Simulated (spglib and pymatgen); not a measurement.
**TlPPt5: one structure**

```
TlPPt5
1.0
    3.97568     0.00000     0.00000
    0.00000     3.97568     0.00000
    0.00000     0.00000     7.15379
Tl P Pt
1 1 5
Direct
  0.50000   0.50000   0.00000
  0.00000   0.00000   0.50000
  0.00000   0.50000   0.30298
  0.00000   0.50000   0.69702
  0.50000   0.00000   0.30298
  0.50000   0.00000   0.69702
  0.00000   0.00000   0.00000
```

**Question.** Compute the reciprocal basis b1, b2, b3 (a_i·b_j = 2π δ_ij).

**Answer.** rows in 1/Å:
```
1.5804  0.0000  0.0000
0.0000  1.5804  0.0000
0.0000  0.0000  0.8783
```

Zone volume 2.194 Å⁻³.

**Question.** Reduce the Γ-centred 6×6×4 Monkhorst–Pack mesh by symmetry and time reversal: how many points are left?

**Answer.** 30 of 144.

The structure is the DFT-relaxed one (GGA, GGA+U or r2SCAN) of Materials Project entry mp-1025383. By spglib and pymatgen, symprec 0.01 Å.
